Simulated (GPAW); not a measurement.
K2PdO4 (P1), K K edge of atom 5, with 4 O at 2.75 to 2.86 Å, 3 O at 2.91 to 3.01 Å and 1 O at 3.17 Å (8-fold, site symmetry 1). Method: GPAW, LDA, excited-electron core hole (neutral cell), 14-atom cell with 5.3 Å between holes, 4×3×3 k points, dipole transitions, Gaussian full width 0.9 eV up to 4 eV, rising linearly to 3.5 eV at 25 eV.

```xyz
14
Lattice="5.3360 0.0000 0.0000 0.3334 6.9167 0.0000 2.1076 0.1932 7.0203" Properties=species:S:1:pos:R:3 pbc="T T T"
Pd    3.1850    0.5308    1.7414
Pd    4.5109    4.1476    5.3157
K     2.8820    0.2401    6.4253
K     4.8058    3.4972    0.6211
K     1.9781    4.4417    2.9264
K     5.6217    1.0097    4.0860
O     1.7191    1.7384    1.7870
O     5.9691    5.3145    5.1652
O     4.9857    6.2187    1.7135
O     3.0546    2.8871    5.2676
O     3.2266    6.9923    3.5589
O     4.6481    3.5681    3.4850
O     5.6620    1.1650    6.9545
O     2.0146    4.3687    0.0949
```

Energy from the lowest empty level; a common scale on which the isotropic spectrum has a mean of 1 over the first 20 eV.

```tsv
E (eV)	curve 1	curve 2	curve 3
-2.0	0.00	0.00	0.00
-1.4	0.00	0.00	0.00
-0.8	0.01	0.01	0.00
-0.2	0.08	0.07	0.05
0.4	0.08	0.07	0.05
1.0	0.01	0.01	0.00
1.6	0.00	0.00	0.00
2.2	0.00	0.00	0.02
2.8	0.05	0.06	0.20
3.4	0.08	0.10	0.22
4.0	0.09	0.06	0.08
4.6	0.28	0.17	0.19
5.2	0.36	0.35	0.36
5.8	0.39	0.86	0.78
6.4	0.75	1.47	1.21
7.0	1.33	1.90	1.19
7.6	2.10	1.99	1.10
8.2	2.56	1.64	1.22
8.8	2.04	1.22	1.37
9.4	1.31	1.05	1.54
10.0	1.04	1.18	1.72
10.6	1.12	1.48	1.94
11.2	1.39	1.78	2.17
11.8	1.70	1.97	2.28
12.4	1.92	2.06	2.14
13.0	2.00	2.07	1.86
13.6	1.92	1.96	1.58
14.2	1.74	1.72	1.39
14.8	1.50	1.42	1.28
15.4	1.26	1.13	1.21
16.0	1.07	0.90	1.12
16.6	0.94	0.76	1.01
17.2	0.86	0.69	0.92
17.8	0.81	0.68	0.86
18.4	0.79	0.67	0.84
19.0	0.78	0.65	0.83
19.6	0.77	0.64	0.84
20.2	0.76	0.63	0.84
20.8	0.76	0.66	0.84
21.4	0.78	0.70	0.82
22.0	0.81	0.77	0.81
22.6	0.86	0.86	0.80
23.2	0.92	0.95	0.81
23.8	0.97	1.03	0.82
24.4	1.01	1.11	0.83
25.0	1.02	1.16	0.84
25.6	1.03	1.18	0.84
26.2	1.02	1.19	0.86
26.8	1.01	1.18	0.90
27.4	0.99	1.17	0.96
28.0	0.99	1.17	1.03
28.6	0.99	1.17	1.11
29.2	1.02	1.18	1.18
29.8	1.05	1.20	1.23
30.4	1.10	1.22	1.25
31.0	1.16	1.24	1.26
31.6	1.21	1.24	1.25
```

Q: The curves are for the electric vector along different Cartesian axes of the cell as given, averaged over the symmetry-equivalent atoms. Which is which?

Curve 1: along x, main maxima 0.1 eV (0.11), 8.2 eV (2.56) and 13.0 eV (2.00). Curve 2: along y, main maxima 0.1 eV (0.09), 3.2 eV (0.11), 7.4 eV (2.01) and 12.8 eV (2.08). Curve 3: along z, main maxima 3.1 eV (0.28), 6.6 eV (1.25) and 11.8 eV (2.28). A K edge sees empty p states on the absorber. Each direction probes the empty orbitals that point along it. The unit cell's mesh shows no gap over 0.35 eV. That is right for a metallic compound; for a small-gap or correlated insulator it would be the fault of the functional or of the assumed magnetic order, and the hole would be screened too well. The crystal has 4 inequivalent K sites and not all are shown here, while a measurement adds them all.

Wall times in the study that this comes from, which may hold more runs than are used here (GPAW, LDA, K2PdO4, 14 atoms, cutoff 500 eV), all on 2 MPI ranks of Arm Neoverse N1, shared host:

| run | k-mesh | spectrum's k-mesh | empty bands | core hole | wall time |
| --- | --- | --- | --- | --- | --- |
| SCF | 3×2×2 | – | – | – | 3.4 min |
| core-level spectrum | 3×3×3 | 4×3×3 | 167 | XCH | 19 min |

[Banner, clock and machine lines of the logs are left out without a mark of their own.]

[Logs are printed without paths, hosts, clocks, repeated set-up lines and the standing remarks that a program may print on its own settings, such as how far it seeks lower states.]

[Hosts, paths, dates, database ids (printed as entryN), source tags and the programs' standing remarks are cut or masked in the printed files.]

[Lists of maxima count a maximum above −3 eV only where it reaches 4 % of the highest in the window and stands out from its surroundings by 2 % of it (1.5 % where it reaches 55 %); shoulders and weaker maxima are passed over, and of the rest the first, up to two pre-edge ones and the few strongest are named.]
